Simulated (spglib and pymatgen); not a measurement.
Space group P2₁/c (No. 14); a = 5.4835 Å, b = 5.4759 Å, c = 10.7093 Å, α = 90.00°, β = 109.30°, γ = 90.00°

```tsv
atom	site	symmetry	x	y	z
Mg	2d	-1	0.5000	0.0000	0.5000
Au	4e	1	0.1320	0.7930	0.1649
F	4e	1	0.5685	0.4001	0.1889
F	4e	1	0.1730	0.1860	0.4778
F	4e	1	0.3357	0.7946	0.0446
F	4e	1	0.0669	0.2957	0.2181
```

List the spots of the zero-order Laue zone for the beam along [112].

one of each Friedel pair, out to 0.85 1/Å (kinematic intensities, thin crystal, no double diffraction; above 0.5 % of the strongest):

| hkl | g (1/Å) | d (Å) | I (%) |
|---|---|---|---|
| 1 1 -1 | 0.260 | 3.839 | 50 |
| 1 -1 0 | 0.266 | 3.761 | 100 |
| 0 2 -1 | 0.378 | 2.643 | 81 |
| 2 2 -2 | 0.521 | 1.920 | 12 |
| 2 -2 0 | 0.532 | 1.881 | 7.9 |
| 3 1 -2 | 0.577 | 1.734 | 18 |
| 3 -1 -1 | 0.584 | 1.712 | 12 |
| 1 3 -2 | 0.593 | 1.687 | 8.1 |
| 1 -3 1 | 0.600 | 1.667 | 21 |
| 4 0 -2 | 0.732 | 1.367 | 25 |
| 3 3 -3 | 0.781 | 1.280 | 35 |
| 3 -3 0 | 0.798 | 1.254 | 0.8 |
| 4 2 -3 | 0.817 | 1.224 | 1.5 |
| 4 -2 -1 | 0.831 | 1.204 | 9.8 |
| 2 4 -3 | 0.834 | 1.199 | 23 |
| 2 -4 1 | 0.847 | 1.180 | 7.4 |

Structure: Materials Project mp-8708, relaxed with DFT. (spglib and pymatgen; tolerance 0.01 Å.)
